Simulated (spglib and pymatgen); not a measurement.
```cif
data_Co4Li12Na8O16
_chemical_formula_sum 'Na8 Li12 Co4 O16'
_space_group_name_H-M_alt 'Pnnm'
_space_group_IT_number 58
_space_group_name_Hall '-P 2 2n'
_cell_length_a 8.04809
_cell_length_b 8.24275
_cell_length_c 6.60238
_cell_angle_alpha 90.000
_cell_angle_beta 90.000
_cell_angle_gamma 90.000
loop_
_atom_site_label
_atom_site_type_symbol
_atom_site_symmetry_multiplicity
_atom_site_Wyckoff_symbol
_atom_site_fract_x
_atom_site_fract_y
_atom_site_fract_z
_atom_site_occupancy
Na1 Na 4 g 0.24070 0.24890 0.50000 1
Na2 Na 4 f 0.00000 0.50000 0.24420 1
Li1 Li 8 h 0.48580 0.35040 0.24530 1
Li2 Li 4 g 0.26400 0.40710 0.00000 1
Co1 Co 4 g 0.22450 0.11760 0.00000 1
O1 O 4 g 0.43780 0.22060 0.00000 1
O2 O 8 h 0.19660 0.01530 0.24720 1
O3 O 4 g 0.04600 0.27440 0.00000 1
```

Q: Do the factor-group analysis of the Γ-point phonons.

A: Point group mmm, 40 atoms in the primitive cell, 120 modes. Γ = 17Ag + 17B1g + 13B2g + 13B3g + 12Au + 12B1u + 18B2u + 18B3u. Acoustic: B1u + B2u + B3u. IR active: 11B1u + 17B2u + 17B3u. Raman active: 17Ag + 17B1g + 13B2g + 13B3g. Silent: 12Au. (Labels as in phonopy's character tables, standard setting.)

Q: Can this crystal be polar, piezoelectric or chiral, and how many independent tensor components has it?

A: 
| Item | Value |
|---|---|
| Point group | mmm |
| Centre of inversion | yes |
| Chiral (Sohncke) group | no |
| Spontaneous polarisation | forbidden |
| Dielectric tensor | 3 independent; non-zero ε11, ε22, ε33 |
| Piezoelectric tensor | all zero |
| Elastic tensor | 9 independent; non-zero C11, C12, C13, C22, C23, C33, C44, C55, C66 |

(Cartesian frame: a along x, b in the xy plane; Voigt indices.)

The structure is the DFT-relaxed one (GGA, GGA+U or r2SCAN) of Materials Project entry mp-504854. Analysis: spglib and pymatgen, 0.01 Å.
